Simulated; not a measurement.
Bond stretch in SeH (cation, charge +1), lowest singlet found (which spin is the ground state isn't settled by this scan).

Levels of theory: CASSCF(6,5)/cc-pVTZ; RCCSD = CCSD on RHF/cc-pVTZ, cores with 3d frozen.

The active space was taken from AVAS on the full valence shells. The lowest solution found at each distance is kept, so the active orbitals can change their character along the curve. Natural occupation numbers of the active orbitals and the T1 diagnostic of RCCSD:

```csv
R / Å,occupations,T1
1.08,2.00 1.99 1.00 1.00 0.01,0.009
1.17,2.00 1.99 1.00 1.00 0.01,0.009
1.27,2.00 1.98 1.00 1.00 0.02,0.010
1.32,2.00 1.98 1.00 1.00 0.02,0.010
1.38,2.00 1.98 1.00 1.00 0.02,0.010
1.44,2.00 1.97 1.00 1.00 0.03,0.010
1.49,2.00 1.97 1.00 1.00 0.03,0.010
1.53,2.00 1.97 1.00 1.00 0.03,0.010
1.58,2.00 1.96 1.00 1.00 0.04,0.011
1.62,2.00 1.96 1.00 1.00 0.04,0.011
1.71,2.00 1.95 1.00 1.00 0.05,0.012
1.81,2.00 1.93 1.00 1.00 0.07,0.012
1.92,2.00 1.91 1.00 1.00 0.09,0.014
2.05,2.00 1.88 1.00 1.00 0.12,0.016
2.20,2.00 1.84 1.00 1.00 0.17,0.021
2.44,2.00 1.74 1.00 1.00 0.26,0.032
2.68,2.00 1.63 1.00 1.00 0.37,—
2.99,2.00 1.47 1.00 1.00 0.53,—
3.34,2.00 1.31 1.00 1.00 0.69,—
3.79,2.00 1.16 1.00 1.00 0.84,—
4.36,2.00 1.07 1.00 1.00 0.93,—
```

A dash means that the run gave no value there, or that the column was ended at a point which the program doubted or which failed a test of continuity chosen for this set; such a test can also cut sound points.

The scan ran from 1.08 to 5.12 Å; beyond the distances shown full CI changes its symmetry label. The T1 diagnostic of CCSD on the restricted reference of RCCSD exceeds 0.045 at 2.68 to 4.36 Å.
